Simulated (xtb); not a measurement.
Mo(NH)(F)2(Cl)2 (Cl2F2HMoN), SMILES [F][Mo](=[NH])([Cl])([Cl])[F], multiplicity 1. All values are semi-empirical tight-binding results from xtb (GFN2-xTB unless named), good for trends rather than for accurate numbers. Coordinates come from a GFN2-xTB optimisation. The multiplicity is an assumed one; no other spin state was optimised. The structure was generated by enumeration; whether it is a known compound was not checked.

For metal compounds this method's bond lengths and energies can be far off.

Estimate the properties. (Estimate from the structure and the level; the computed values follow.)


The point group as xtb finds it comes out as C2v, the orbital gap is 2.73 eV and the zero-point energy is 12.4 kcal/mol. The G − E(el) at 298.15 K (modified RRHO) is -8.7 kcal/mol.
